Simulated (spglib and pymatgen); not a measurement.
Film: InPPd5, P4/mmm (No. 123), a = b = 3.9530 Å, c = 6.9702 Å, α = β = γ = 90.00°.

Substrate: AlN, P6₃mc (No. 186), a = b = 3.1286 Å, c = 5.0170 Å, α = β = 90.00°, γ = 120.00°; face (110).

### Question
Find a small coincidence cell for low-index faces of InPPd5 on AlN (110), and its misfit.

### Answer
Several could match; the one computed here: lattice matching after Zur and McGill, cells up to 250 Å², about 3 % in length and 1 % in angle, strain as put on the film; geometry alone, chemistry at the interface ignored.

```tsv
film face	film meshes	substrate meshes	area (Å²)	side 1 (Å)	side 2 (Å)	angle (°)	strain 1 (%)	strain 2 (%)
(001)	none	–	–	–	–	–	–	–
(100)	none	–	–	–	–	–	–	–
(110)	6	9	244.7	11.40	22.15	75.6	+2.0	+2.4
(101)	none	–	–	–	–	–	–	–
```

AlN: The structure is the DFT-relaxed one (GGA, GGA+U or r2SCAN) of Materials Project entry mp-661.

Coordinates from mp-1025161 of the Materials Project (computed, not measured). Analysis: spglib and pymatgen, 0.01 Å.
